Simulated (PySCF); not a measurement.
Gas-phase reaction: 5 C3H4 (propyne) + CH4 ⇌ 4 C4H6 (butadiene)

Computed with PySCF and rigid-rotor harmonic-oscillator thermochemistry at 1 bar. 'Table' is the NASA 1993 thermochemical table (part measured, part estimated). † marks an energy on the PBE0/def2-TZVP geometry and frequencies; other levels use their own. MP2 and CCSD(T) freeze the core. 6-31G* has spherical d functions here. All species are closed-shell singlets. MP2 isn't extrapolated to the basis-set limit; its ΔH°(298 K) is -378.8 kJ in def2-SVP and -365.6 kJ in def2-TZVPP. CCSD(T) isn't extrapolated to the basis-set limit; its ΔH°(298 K) is -434.4 kJ in def2-SVP and -411.8 kJ in def2-TZVPP. The harmonic model lacks anharmonicity and excited electronic states, which grow with temperature; levels with a mode under 35 cm⁻¹ are left out. Internal rotation in C4H6 (butadiene) is treated as a harmonic vibration of one conformer, which makes the entropy rough.

| level | ΔH°(298 K), kJ | minus table | ΔG°(600 K), kJ |
|---|---|---|---|
| table | -407.9 | - | -220.3 |
| CCSD(T)/def2-SVP† | -434.4 | -26.5 | -244.0 |
| CCSD(T)/def2-TZVPP† | -411.8 | -3.9 | -221.4 |
| HF/6-31G* | -393.7 | 14.2 | -206.6 |
| M06-2X/def2-TZVP† | -388.6 | 19.3 | -198.2 |
| MP2/def2-SVP† | -378.8 | 29.1 | -188.4 |
| PBE/def2-SVP | -489.5 | -81.6 | -297.7 |
| PBE/def2-TZVP† | -446.9 | -39.0 | -256.5 |
| PBE0/def2-QZVP† | -452.1 | -44.2 | -261.8 |
| PBE0/def2-TZVP | -454.0 | -46.1 | -263.6 |
| LDA/def2-TZVP† | -525.8 | -117.9 | -335.4 |
| ωB97M-V/def2-TZVP† | -409.4 | -1.5 | -219.1 |
